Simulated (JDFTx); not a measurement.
System: ScIr(100) (Pm-3m bulk; lattice of mp-1129, not re-optimised at this level), 1x1 cell of 5 atoms in 5 planes (Ir outermost, slab composition Sc2Ir3), area 10.36 Å² a face, 5.9 Å between the outermost planes in a cell 22.4 Å high; k mesh 6×6×1, Fermi width 0.01 Ha, no spin polarisation. Whether this polymorph is the ambient one wasn't checked. Neither spin polarisation nor a larger cell was tried.

Profiles through the double layer of this slab, charged, in linear PCM (GLSSA13), water, 1 M KCl; PBE, GBRV ultrasoft potentials, plane waves to 20/100 Ha, a modified build of JDFTx. z is the height above the outermost atoms, φ the plane-averaged electrostatic potential energy of an electron (zero in the bulk liquid), ρ_b the bound charge of solvent and ions, s the cavity shape function (0 in the solid, 1 in the liquid).

```csv
z (Å),n (e/Å³),s,φ (eV),ρ_b (10⁻³ e/Å³)
1.00,0.1329,0.00,-1.464,-0.13
1.46,0.0284,0.00,-0.993,-6.17
1.93,0.0062,0.08,-0.130,-15.29
2.40,0.0016,0.78,-0.066,-0.04
2.86,0.0004,1.00,-0.056,0.43
3.33,0.0001,1.00,-0.048,0.11
3.80,0.0000,1.00,-0.041,0.01
4.26,0.0000,1.00,-0.035,-0.01
4.73,0.0000,1.00,-0.030,-0.01
5.20,0.0000,1.00,-0.026,-0.01
5.66,0.0000,1.00,-0.022,-0.01
6.13,0.0000,1.00,-0.019,-0.01
6.60,0.0000,1.00,-0.016,-0.01
7.06,0.0000,1.00,-0.014,-0.01
7.53,0.0000,1.00,-0.012,-0.01
8.00,0.0000,1.00,-0.010,-0.01
```

Is the electrode positively or negatively charged, and roughly by how much?

Positively: σ = 15.8 μC/cm² per face. The liquid's bound charge is of the opposite sign overall, and far from the surface φ decays with the screening length (3.0 Å).
